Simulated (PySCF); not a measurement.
Method: B3LYP-D3(BJ)/def2-TZVP (PySCF). Isolated molecules, 0 K electronic values unless said otherwise. One relaxed conformer stands for a flexible species; it need not be the lowest. B3LYP has the VWN-RPA correlation part, as in Gaussian. Excitations are Tamm–Dancoff values on a coarser integration grid. The basis has no diffuse functions, so Rydberg states are missing or too high.

Reference species (SMILES): `O=CC=O` (O–C–C–O torsion 180°) (neutral, multiplicity 1).

```json
{
  "S1 oscillator strength": "0.000",
  "HOMO": "-7.65 eV",
  "HOMO–LUMO gap": "4.24 eV",
  "S1 excitation (TDA)": "2.61 eV"
}
```

Changed species: `OC=C=O`.

What does the change do to the S1 oscillator strength, HOMO, HOMO–LUMO gap and S1 excitation (TDA)?

the S1 oscillator strength hardly moves; the HOMO increases by 1.12 eV, to -6.53 eV; the HOMO–LUMO gap rises by 0.48 eV, to 4.72 eV; the S1 excitation (TDA) goes up by 0.43 eV, to 3.04 eV.
